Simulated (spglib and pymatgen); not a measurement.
**Na(NiO$_{2}$)$_{2}$ in Pc**

Space group Pc (No. 7); a = 5.6878 Å, b = 4.8473 Å, c = 12.3330 Å, α = 90.00°, β = 116.07°, γ = 90.00°

```csv
atom,site,symmetry,x,y,z
Na,2a,1,0.5014,0.5128,0.2484
Na,2a,1,0.0011,0.1414,0.2518
Ni,2a,1,0.2444,0.5033,0.4977
Ni,2a,1,0.7530,0.5021,0.0024
Ni,2a,1,0.5039,0.0004,0.5024
Ni,2a,1,0.9967,0.0004,0.9993
O,2a,1,0.4170,0.3426,0.4138
O,2a,1,0.0837,0.3345,0.0880
O,2a,1,0.8879,0.3177,0.4061
O,2a,1,0.6139,0.3279,0.0950
O,2a,1,0.1743,0.1570,0.9162
O,2a,1,0.8317,0.1607,0.5866
O,2a,1,0.6818,0.1858,0.9104
O,2a,1,0.3105,0.1820,0.5879
```

**Question.** Expand the sites to the full conventional cell.

**Answer.** 28 atoms, in fractional coordinates:

| atom | x | y | z |
|---|---|---|---|
| Na | 0.5014 | 0.4872 | 0.7484 |
| Na | 0.5014 | 0.5128 | 0.2484 |
| Na | 0.0011 | 0.1414 | 0.2518 |
| Na | 0.0011 | 0.8586 | 0.7518 |
| Ni | 0.2444 | 0.4967 | 0.9977 |
| Ni | 0.2444 | 0.5033 | 0.4977 |
| Ni | 0.7530 | 0.4979 | 0.5024 |
| Ni | 0.7530 | 0.5021 | 0.0024 |
| Ni | 0.5039 | 0.0004 | 0.5024 |
| Ni | 0.5039 | 0.9996 | 0.0024 |
| Ni | 0.9967 | 0.0004 | 0.9993 |
| Ni | 0.9967 | 0.9996 | 0.4993 |
| O | 0.4170 | 0.3426 | 0.4138 |
| O | 0.4170 | 0.6574 | 0.9138 |
| O | 0.0837 | 0.3345 | 0.0880 |
| O | 0.0837 | 0.6655 | 0.5880 |
| O | 0.8879 | 0.3177 | 0.4061 |
| O | 0.8879 | 0.6823 | 0.9061 |
| O | 0.6139 | 0.3279 | 0.0950 |
| O | 0.6139 | 0.6721 | 0.5950 |
| O | 0.1743 | 0.1570 | 0.9162 |
| O | 0.1743 | 0.8430 | 0.4162 |
| O | 0.8317 | 0.1607 | 0.5866 |
| O | 0.8317 | 0.8393 | 0.0866 |
| O | 0.6818 | 0.1858 | 0.9104 |
| O | 0.6818 | 0.8142 | 0.4104 |
| O | 0.3105 | 0.1820 | 0.5879 |
| O | 0.3105 | 0.8180 | 0.0879 |

Structure: Materials Project mp-1176434, relaxed with DFT. (spglib and pymatgen; tolerance 0.01 Å.)
